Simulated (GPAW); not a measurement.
Band structure of RuPt (P1, 2 atoms in the cell).

```
RuPt
1.0
    2.74633     0.00000     0.00000
    0.00000     2.74633     0.00000
    0.00000     0.00000     3.91487
Ru Pt
1 1
Direct
  0.97906   0.00229   0.00204
  0.52094   0.49772   0.49796
```

Method: PBEsol, GPAW PAW datasets PBEsol (made by gpaw-setup) (plane waves; GPAW).

Settings: mode = pw; ecut = 550 eV; xc = PBEsol; kpts = 9 9 6; mesh shift (steps) = 0 0 0; occupations.name = fermi-dirac; occupations.width = 0.1 eV; nbands = -6; convergence.density = 1e-05 e/electron; convergence.energy = 1e-05 eV/electron; symmetry.symmorphic = false; symmetry.tolerance = 0.0005; maxiter = 150; bandpath_npoints = 40.

The starting cell comes from a database of computed structures (which also holds hypothetical and non-ambient phases and stackings), without a prior relaxation at this level. Its atoms were displaced at random from the sites of space group no. 123. Spin-orbit coupling is off. Spin polarisation is off.

Levels in eV from the Fermi level, bands 13 to 20:
```csv
point,13,14,15,16,17,18,19,20
Γ,-3.14,-1.46,-1.11,0.88,1.06,1.18,2.24,10.67
X,-3.45,-2.66,-2.01,-1.19,-0.33,1.84,3.42,11.27
M,0.20,0.87,1.01,1.03,1.91,2.44,2.51,9.11
Z,-2.49,-2.43,-1.60,-1.32,-0.74,-0.71,0.57,16.58
R,-2.78,-0.30,0.09,0.24,0.46,0.78,1.14,6.15
A,-3.49,-2.25,-0.55,0.21,1.92,7.13,8.27,8.51
```

Bands cross the Fermi level along this path, so the cell is metallic at this level.
